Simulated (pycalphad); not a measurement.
CALPHAD calculation (pycalphad, COST 507 light-alloy database (1999)), 1 atm. These are 1990s assessments: newer ones move some temperatures and phases. Diffusion is slow at the low end, where real alloys seldom reach equilibrium.

Molar enthalpy of Zn-1.6Al (at.%) in equilibrium (SER reference):

| T (°C) | H (kJ/mol) | phases |
|---|---|---|
| 577 | 23.27 | liquid |
| 537 | 22.01 | liquid |
| 497 | 20.76 | liquid |
| 457 | 19.51 | liquid |
| 437 | 18.88 | liquid |
| 417 | 18.25 | liquid |
| 397 | 10.51 | hcp (Zn) |
| 377 | 9.93 | hcp (Zn) |
| 337 | 8.77 | hcp (Zn) |
| 297 | 7.64 | hcp (Zn) |
| 257 | 6.45 | hcp (Zn) + fcc |
| 217 | 5.24 | hcp (Zn) + fcc |
| 177 | 4.08 | hcp (Zn) + fcc |
| 137 | 2.96 | hcp (Zn) + fcc |
| 97 | 1.88 | hcp (Zn) + fcc |
| 57 | 0.82 | hcp (Zn) + fcc |

Cooling from 417 °C to 397 °C, across the freezing range, releases 7.7 kJ/mol, or 119 J/g. The slope is 31 J/(mol K) in the liquid and 29 J/(mol K) just below the solidus, where it includes any heat of precipitation. Liquidus 414 °C, solidus 400 °C. Changes were sought between steps of 20 K, so a narrower field can be missed.
